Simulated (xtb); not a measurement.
xtb input:

```bash
xtb mol.xyz --gfn 1 --sp --chrg 0 --uhf 0
```
mol.xyz:
```
2

Sc    -0.00000000    -0.00000000    -1.86939877
I      0.00000000     0.00000000     0.74070517
```

Task: Which total energy does the run end on?

Result: -4.97168 Eh (GFN1-xTB).
